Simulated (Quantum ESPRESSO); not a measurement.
**Worked example: self-consistent single point of AgCl (I4mm, 2 atoms in the cell) in Quantum ESPRESSO**

Level of theory: PBE, SSSP 1.1.2 efficiency (PBE) pseudopotentials (plane waves; Quantum ESPRESSO).

This input was run:

```fortran
&CONTROL
  calculation = 'scf',
  prefix = 'pwscf',
  outdir = './tmp',
  pseudo_dir = './',
  verbosity = 'high',
  tprnfor = .true.,
  tstress = .true.,
/
&SYSTEM
  ibrav = 0,
  nat = 2,
  ntyp = 2,
  ecutwfc = 60,
  ecutrho = 480,
  occupations = 'smearing',
  smearing = 'fd',
  degauss = 0.00147,
/
&ELECTRONS
  conv_thr = 1.0d-10,
  mixing_beta = 0.3,
/
ATOMIC_SPECIES
Ag   107.8682  Ag_ONCV_PBE-1.0.oncvpsp.upf
Cl    35.4500  cl_pbe_v1.4.uspp.F.UPF
CELL_PARAMETERS {angstrom}
   0.000000000     2.761125000     2.761125000
   2.761125000     0.000000000     2.761125000
   2.761125000     2.761125000     0.000000000
ATOMIC_POSITIONS {crystal}
Ag    0.009054000    0.009054000   -0.009054000
Cl    0.500000000    0.500000000    0.500000000
K_POINTS {automatic}
4 4 4  0 0 0
```

The program printed (abridged):

```
     Message from routine setup:
     using ibrav=0 with symmetry is DISCOURAGED, use correct ibrav instead
     G-vector sticks info
     --------------------
     sticks:   dense  smooth     PW     G-vecs:    dense   smooth      PW
     Sum        1801     913    265                50629    17933    2837

     bravais-lattice index     =            0
     lattice parameter (alat)  =       7.3790  a.u.
     unit-cell volume          =     284.1089 (a.u.)^3
     number of atoms/cell      =            2
     number of atomic types    =            2
     number of electrons       =        26.00
     number of Kohn-Sham states=           17
     kinetic-energy cutoff     =      60.0000  Ry
     charge density cutoff     =     480.0000  Ry
     scf convergence threshold =      1.0E-10
     mixing beta               =       0.3000
     number of iterations used =            8  plain     mixing
     Exchange-correlation=  SLA  PW   PBX  PBC
                           (   1   4   3   4   0   0   0)

     crystal axes: (cart. coord. in units of alat)
               a(1) = (   0.000000   0.707107   0.707107 )
               a(2) = (   0.707107   0.000000   0.707107 )
               a(3) = (   0.707107   0.707107   0.000000 )

     reciprocal axes: (cart. coord. in units 2 pi/alat)
               b(1) = ( -0.707107  0.707107  0.707107 )
               b(2) = (  0.707107 -0.707107  0.707107 )
               b(3) = (  0.707107  0.707107 -0.707107 )

     ./Ag_ONCV_PBE-1.0.oncvpsp.upf
     Pseudo is Norm-conserving, Zval = 19.0
     Using radial grid of 1398 points,  6 beta functions with:

     ./cl_pbe_v1.4.uspp.F.UPF
     Pseudo is Ultrasoft + core correction, Zval =  7.0
     Using radial grid of  909 points,  6 beta functions with:
     Q(r) pseudized with  8 coefficients,  rinner =    1.300   1.300   1.300
                                                       1.300   1.300

     atomic species   valence    mass     pseudopotential
     Ag               19.00   107.86820     Ag( 1.00)
     Cl                7.00    35.45000     Cl( 1.00)

      8 Sym. Ops. (no inversion) found

   Cartesian axes

     site n.     atom                  positions (alat units)
         1        Ag     tau(   1) = (   0.0000000   0.0000000   0.0128043  )
         2        Cl     tau(   2) = (   0.7071068   0.7071068   0.7071068  )

   Crystallographic axes

     site n.     atom                  positions (cryst. coord.)
         1        Ag     tau(   1) = (  0.0090540  0.0090540 -0.0090540  )
         2        Cl     tau(   2) = (  0.5000000  0.5000000  0.5000000  )

     number of k points=    13  Fermi-Dirac smearing, width (Ry)=  0.0015
                       cart. coord. in units 2pi/alat
        k(    1) = (   0.0000000   0.0000000   0.0000000), wk =   0.0312500
        k(    2) = (   0.1767767   0.1767767  -0.1767767), wk =   0.2500000
        k(    3) = (  -0.3535534  -0.3535534   0.3535534), wk =   0.1250000
   [... 10 lines left out ...]

     Dense  grid:    50629 G-vectors     FFT dimensions: (  54,  54,  54)

     Smooth grid:    17933 G-vectors     FFT dimensions: (  40,  40,  40)

     Initial potential from superposition of free atoms

     starting charge      25.9997, renormalised to      26.0000

     negative rho (up, down):  1.499E-02 0.000E+00

     Self-consistent Calculation

     iteration #  1     ecut=    60.00 Ry     beta= 0.30
     Davidson diagonalization with overlap

---- Real-time Memory Report at c_bands before calling an iterative solver
           208 MiB given to the printing process from OS
            44 MiB allocation reported by mallinfo(arena+hblkhd)
------------------
     ethr =  1.00E-02,  avg # of iterations =  3.8

     Threshold (ethr) on eigenvalues was too large:
     Diagonalizing with lowered threshold

     Davidson diagonalization with overlap

---- Real-time Memory Report at c_bands before calling an iterative solver
           217 MiB given to the printing process from OS
            57 MiB allocation reported by mallinfo(arena+hblkhd)
------------------
     ethr =  5.12E-04,  avg # of iterations =  1.3

     negative rho (up, down):  1.497E-02 0.000E+00

     total energy              =    -320.67510782 Ry
     estimated scf accuracy    <       0.13249734 Ry

     iteration #  2     ecut=    60.00 Ry     beta= 0.30
     Davidson diagonalization with overlap

---- Real-time Memory Report at c_bands before calling an iterative solver
           226 MiB given to the printing process from OS
            66 MiB allocation reported by mallinfo(arena+hblkhd)
------------------
     ethr =  5.10E-04,  avg # of iterations =  2.0

     negative rho (up, down):  1.494E-02 0.000E+00

     total energy              =    -320.68016973 Ry
     estimated scf accuracy    <       0.01953037 Ry

     iteration #  3     ecut=    60.00 Ry     beta= 0.30
     Davidson diagonalization with overlap

---- Real-time Memory Report at c_bands before calling an iterative solver
           228 MiB given to the printing process from OS
            67 MiB allocation reported by mallinfo(arena+hblkhd)
------------------
     ethr =  7.51E-05,  avg # of iterations =  2.0

     negative rho (up, down):  1.482E-02 0.000E+00

     total energy              =    -320.68214013 Ry
     estimated scf accuracy    <       0.00252267 Ry

   [... 8 blocks of this kind left out ...]

     iteration # 12     ecut=    60.00 Ry     beta= 0.30
     Davidson diagonalization with overlap

---- Real-time Memory Report at c_bands before calling an iterative solver
           232 MiB given to the printing process from OS
            71 MiB allocation reported by mallinfo(arena+hblkhd)
------------------
     ethr =  1.88E-12,  avg # of iterations =  1.1

     negative rho (up, down):  1.464E-02 0.000E+00

     total energy              =    -320.68238003 Ry
     estimated scf accuracy    <          2.7E-10 Ry

     iteration # 13     ecut=    60.00 Ry     beta= 0.30
     Davidson diagonalization with overlap

---- Real-time Memory Report at c_bands before calling an iterative solver
           232 MiB given to the printing process from OS
            71 MiB allocation reported by mallinfo(arena+hblkhd)
------------------
     ethr =  1.03E-12,  avg # of iterations =  2.0

     negative rho (up, down):  1.464E-02 0.000E+00

     End of self-consistent calculation

          k = 0.0000 0.0000 0.0000 (  2229 PWs)   bands (ev):

   -81.3618 -44.8497 -44.8489 -44.8489  -6.6248   5.9521   5.9916   5.9916
     6.0390   6.0827   6.2865   6.2865   6.3676   9.5226  19.2712  19.2712
    19.2720

     occupation numbers
     1.0000   1.0000   1.0000   1.0000   1.0000   1.0000   1.0000   1.0000
     1.0000   1.0000   1.0000   1.0000   1.0000   0.0000   0.0000   0.0000
     0.0000

          k = 0.1768 0.1768-0.1768 (  2214 PWs)   bands (ev):

   -81.3618 -44.8508 -44.8496 -44.8491  -6.4058   4.3293   4.8351   4.8352
     6.2198   6.2200   6.4945   7.7451   7.7528  11.5637  16.3899  17.7235
    17.7310

     occupation numbers
     1.0000   1.0000   1.0000   1.0000   1.0000   1.0000   1.0000   1.0000
     1.0000   1.0000   1.0000   1.0000   1.0000   0.0000   0.0000   0.0000
     0.0000

   [... 11 blocks of this kind left out ...]

     the Fermi energy is     9.0643 ev

!    total energy              =    -320.68238003 Ry
     estimated scf accuracy    <          7.9E-12 Ry
     smearing contrib. (-TS)   =      -0.00000000 Ry
     internal energy E=F+TS    =    -320.68238003 Ry

     The total energy is F=E-TS. E is the sum of the following terms:
     one-electron contribution =    -169.98240870 Ry
     hartree contribution      =      93.81929863 Ry
     xc contribution           =     -36.62590636 Ry
     ewald contribution        =    -207.89336360 Ry

     convergence has been achieved in  13 iterations

     negative rho (up, down):  1.464E-02 0.000E+00

     Forces acting on atoms (cartesian axes, Ry/au):

     atom    1 type  1   force =     0.00000000    0.00000000   -0.00246392
     atom    2 type  2   force =     0.00000000    0.00000000    0.00246392

     Total force =     0.003485     Total SCF correction =     0.000001

     negative rho (up, down):  1.464E-02 0.000E+00
          total   stress  (Ry/bohr**3)                   (kbar)     P=       24.32
   0.00016242   0.00000000  -0.00000000           23.89        0.00       -0.00
   0.00000000   0.00016242   0.00000000            0.00       23.89        0.00
  -0.00000000   0.00000000   0.00017121           -0.00        0.00       25.19

   JOB DONE.
```

The run converged in 13 iterations.

The starting cell has typed, rounded lattice constants, without a prior relaxation at this level. Its lattice was rescaled by up to half a per cent. One atom was moved a little off its site on purpose.

Cost on one core of a shared machine: roughly 30 s.
